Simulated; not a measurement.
DFT, PBE, plane waves, the program's default PAW files: CsZn4As3, long cell, atoms displaced (from the phase in space group 123, mp-1084778) (Zn12As9Cs3), 24 atoms. Basis and mesh were picked for this test and aren't claimed converged.

| Item | Result |
|---|---|
| cell | 4.17, 4.17, 32.02 Å; 90, 90, 90° |
| distance to the nearest atom | 2.41 to 3.72 Å |
| task | single point |
| k mesh | 4×4×1 |
| hamiltonian.xc | pbe |
| kind of files | paw |
| scf.occupations.method | gaussian |
| scf.occupations.width | 0.05 eV |
| scf.initial_density.chi_scale | 0.1 |
| output.forces | true |
| binding of workers (--pin) | off |
| k-point pools (--kpoint-pools) | 1 |
| memory maximum (--max-ram) | 8GiB |
| accuracy | medium (default) |
| basis.precision | auto (default) |
| basis.xc_grid | 2 (default) |
| scf.eigensolver.kind | auto (default) |
| scf.convergence.dr2_threshold | 5.58033e-07 (default) |
| scf.lower_state_search | light (default) |
| k-points after symmetry | 10 |
| bands at the start | 177 |
| electrons | 306 |
| plane waves at Γ | 10819 |
| cutoff (eV) | 420 |
| FFT grid | 30×30×216 |
| symmetry operations | 1 |

One run each.

All on 4 threads. Base settings, kept where nothing else is said: scf.mixing.algorithm = auto (default), scf.mixing.preconditioner = auto (default), scf.algorithm = auto (default) (scf.mixing.beta, scf.mixing.ndim, scf.mixing.q_tf not set). The settings tried:…
- scf.mixing.algorithm = anderson
- scf.mixing.algorithm = broyden, scf.mixing.preconditioner = kerker, scf.mixing.q_tf = 0.5 1/Å
- scf.mixing.algorithm = broyden, scf.mixing.preconditioner = none
- scf.mixing.algorithm = broyden, scf.mixing.beta = 0.7
- scf.mixing.preconditioner = none
- scf.mixing.algorithm = anderson, scf.mixing.ndim = 4
- scf.mixing.preconditioner = resta
- scf.mixing.preconditioner = kerker_dos
- scf.mixing.ndim = 4
- scf.mixing.algorithm = broyden, scf.mixing.beta = 1
- scf.algorithm = direct_min
- scf.mixing.preconditioner = kerker
- scf.mixing.algorithm = broyden, scf.mixing.beta = 0.1
- scf.mixing.algorithm = broyden, scf.mixing.beta = 0.3
- the base settings
- scf.mixing.preconditioner = local_kerker
- scf.mixing.algorithm = anderson, scf.mixing.ndim = 1
- scf.mixing.algorithm = broyden, scf.mixing.preconditioner = kerker, scf.mixing.q_tf = 1.5 1/Å
- scf.mixing.algorithm = broyden
- scf.mixing.preconditioner = ldos
- scf.mixing.ndim = 16
- scf.mixing.algorithm = msr1
- scf.mixing.algorithm = anderson, scf.mixing.ndim = 16
- scf.mixing.algorithm = broyden, scf.mixing.preconditioner = kerker

Q: Name the extremes by SCF iterations (all cycles of the run, searches included): fewest, most, and any that don't converge.

A: Fewest SCF iterations (all cycles of the run, searches included), with those close behind: scf.algorithm = direct_min (10); scf.mixing.preconditioner = ldos (12); scf.mixing.preconditioner = kerker_dos (13); scf.mixing.algorithm = broyden, scf.mixing.preconditioner = kerker, scf.mixing.q_tf = 0.5 1/Å (13); scf.mixing.algorithm = broyden, scf.mixing.preconditioner = kerker, scf.mixing.q_tf = 1.5 1/Å (13). Most among those that reach the base run's result: scf.mixing.algorithm = anderson, scf.mixing.ndim = 1 (93). All converged.

```csv
setting,"SCF iterations (all cycles of the run, searches included)",applications of H to a band,end
scf.algorithm = direct_min,10,282498,converged
scf.mixing.preconditioner = ldos,12,43048,converged
scf.mixing.preconditioner = kerker_dos,13,42990,converged
"scf.mixing.algorithm = broyden, scf.mixing.preconditioner = kerker, scf.mixing.q_tf = 0.5 1/Å",13,39122,converged
"scf.mixing.algorithm = broyden, scf.mixing.preconditioner = kerker, scf.mixing.q_tf = 1.5 1/Å",13,43482,converged
"scf.mixing.algorithm = broyden, scf.mixing.beta = 0.7",16,50627,converged
"scf.mixing.algorithm = broyden, scf.mixing.beta = 1",16,64756,converged
scf.mixing.algorithm = broyden,19,57195,converged
scf.mixing.algorithm = anderson,19,59883,converged
"scf.mixing.algorithm = broyden, scf.mixing.preconditioner = kerker",19,57195,converged
"scf.mixing.algorithm = anderson, scf.mixing.ndim = 16",19,58389,converged
scf.mixing.preconditioner = local_kerker,20,51395,converged
scf.mixing.ndim = 16,20,56032,converged
scf.mixing.algorithm = msr1,21,62123,converged
scf.mixing.preconditioner = kerker,21,62123,converged
"scf.mixing.algorithm = broyden, scf.mixing.preconditioner = none",21,79744,converged
the base settings,22,60779,converged
"scf.mixing.algorithm = anderson, scf.mixing.ndim = 4",22,61287,converged
scf.mixing.preconditioner = none,23,72868,converged
scf.mixing.preconditioner = resta,23,72868,converged
"scf.mixing.algorithm = broyden, scf.mixing.beta = 0.3",23,71743,converged
scf.mixing.ndim = 4,24,69476,converged
"scf.mixing.algorithm = broyden, scf.mixing.beta = 0.1",38,109180,converged
"scf.mixing.algorithm = anderson, scf.mixing.ndim = 1",93,159031,converged
```

An iteration's cost differs between solvers, so these counts don't give the time.

Keys are those of the program.
